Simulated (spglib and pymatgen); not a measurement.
**PrGa: one structure**

```yaml
crystal:
  lattice:
    - [2.26153, -5.66944, 0.00000]
    - [2.26153, 5.66944, 0.00000]
    - [0.00000, 0.00000, 4.20313]
  atoms:
    - { symbol: Pr, position: [0.86114, 0.13886, 0.25000] }
    - { symbol: Pr, position: [0.13886, 0.86114, 0.75000] }
    - { symbol: Ga, position: [0.56885, 0.43115, 0.25000] }
    - { symbol: Ga, position: [0.43115, 0.56885, 0.75000] }
```

Problem. Compute the reciprocal basis b1, b2, b3 (a_i·b_j = 2π δ_ij).

Solution. rows in 1/Å:
```
 1.3891  -0.5541   0.0000
 1.3891   0.5541   0.0000
 0.0000   0.0000   1.4949
```

Zone volume 2.301 Å⁻³.

Problem. Reduce the Γ-centred 8×8×8 Monkhorst–Pack mesh by symmetry and time reversal: how many points are left?

Solution. 105 of 512.

Coordinates from mp-11404 of the Materials Project (computed, not measured). (spglib and pymatgen; tolerance 0.01 Å.)
